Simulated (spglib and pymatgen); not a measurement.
## TbNiGe₃ in Cmmm

Space group Cmmm (No. 65); a = 4.068 Å, b = 21.510 Å, c = 4.087 Å, α = β = γ = 90.00°

```csv
atom,site,symmetry,x,y,z
Tb,4j,m2m,0.5000,0.3315,0.5000
Ni,4i,m2m,0.0000,0.3898,0.0000
Ge,4i,m2m,0.0000,0.2837,0.0000
Ge,4j,m2m,0.5000,0.0573,0.5000
Ge,4i,m2m,0.0000,0.0574,0.0000
```

Question: What layers does a cut along (011) meet, and what is the surface unit cell?

Answer: Surface mesh 4.068 Å × 21.895 Å, angle 90.0°, area 89.07 Å². The stacking repeats (up to a lateral shift) every 2.008 Å. Layers (atoms within 0.1 Å grouped), per mesh:

```tsv
layer	height (Å)	atoms	gap to next (Å)
1	0.00	Ge2	0.21
2	0.21	Ni	0.23
3	0.45	Tb	0.19
4	0.64	Ge	0.27
5	0.91	Ge	0.19
6	1.10	Tb	0.23
7	1.34	Ni	0.21
8	1.55	Ge2	0.46
```

Structure: Materials Project mp-1087235, relaxed with DFT. By spglib and pymatgen, symprec 0.01 Å.
